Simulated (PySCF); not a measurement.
Gas-phase reaction: 3 WCl6 + 2 O3 → 3 WO2Cl2 + 6 Cl2

Energies from PySCF, thermal terms from the rigid-rotor harmonic-oscillator model, ideal gas at 1 bar. † marks an energy on the PBE0/def2-TZVP geometry and frequencies; other levels use their own. All species are closed-shell singlets. W: scalar-relativistic def2 core potential, no spin-orbit coupling. The harmonic model lacks anharmonicity and excited electronic states, which grow with temperature; levels with a mode under 35 cm⁻¹ are left out. Strong static correlation: O3. Soft modes under 120 cm⁻¹ make the harmonic entropy rough for WCl6, WO2Cl2.

ΔH° and ΔS° at 298 K: M06-2X/def2-TZVP† -877 kJ, 635 J/K; PBE/def2-SVP -358 kJ, 642 J/K; PBE0/def2-QZVP† -698 kJ, 635 J/K.

Task: With the heat capacities included, give log10 K (1 bar) at 500, 600, 800, 1200, 2500 K from M06-2X/def2-TZVP†, PBE/def2-SVP, PBE0/def2-QZVP†.

Result: 
```
T (K)  M06-2X/def2-TZVP†  PBE/def2-SVP  PBE0/def2-QZVP†
-----  -----------------  ------------  ---------------
500                124.5          70.7            105.8
600                109.1          64.3             93.5
800                 89.6          56.2             77.9
1200                69.9          47.7             62.1
2500                48.7          38.3             45.0
```
